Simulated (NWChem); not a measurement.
System: C₃H₅IO; SMILES C=C(I)OC

```xyz
10

C     -1.9224     1.2897     0.1788
C     -0.6371     1.0428    -0.0699
I      0.0878    -0.9801    -0.0140
O      0.2340     1.9711    -0.4539
C      1.4206     2.1342     0.2923
H     -2.6292     0.4902     0.3938
H     -2.2701     2.3256     0.1415
H      1.9753     2.9560    -0.1766
H      2.0322     1.2162     0.2648
H      1.1978     2.3887     1.3419
```
Atoms are numbered in this order, from 1.

Computed with NWChem. Structure relaxed at the PBE0/def2-SVP level. Not confirmed as a minimum by frequencies. def2 effective core potentials on I; no spin-orbit coupling. Level PBE/def2-SVP: energy and gradient on several grids; changes count from the extra-fine grid, which is no exact limit either.

| grid | size of the energy change (μHa) | largest change of a gradient component (μHa/bohr) | time, medium = 1 (rough) |
|---|---|---|---|
| xcoarse | 1000 | 3000 | about 1 |
| coarse | 90 | 700 | about 1 |
| medium | < 10 | 70 | about 1 |
| fine | < 10 | < 30 | 2 |
| xfine | < 10 | < 30 | 3 |
